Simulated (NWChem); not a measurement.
# C$_{3}$H$_{6}$Se; SMILES C=C[Se]C

```xyz
10

C     -0.1132    -2.4190     0.1312
C     -0.5666    -1.1990    -0.1663
Se     0.4554     0.3859    -0.0208
C     -1.0212     1.6413     0.1039
H      0.8841    -2.5876     0.5480
H     -0.7373    -3.2992    -0.0465
H     -1.5733    -1.0570    -0.5764
H     -1.6843     1.5423    -0.7664
H     -0.5812     2.6476     0.1025
H     -1.5853     1.4941     1.0341
```
Atoms are numbered in this order, from 1.

Program: NWChem. All runs use the structure optimised with PBE0/def2-SVP. Level PBE/def2-SVP: energy and gradient on several grids; changes count from the extra-fine grid, which is no exact limit either.

| grid | size of the energy change (μHa) | largest change of a gradient component (μHa/bohr) | time, medium = 1 (rough) |
|---|---|---|---|
| xcoarse | 1000 | 3000 | about 1 |
| coarse | 100 | 300 | about 1 |
| medium | < 10 | 40 | about 1 |
| fine | < 10 | < 30 | about 1 |
| xfine | < 10 | < 30 | 2 |
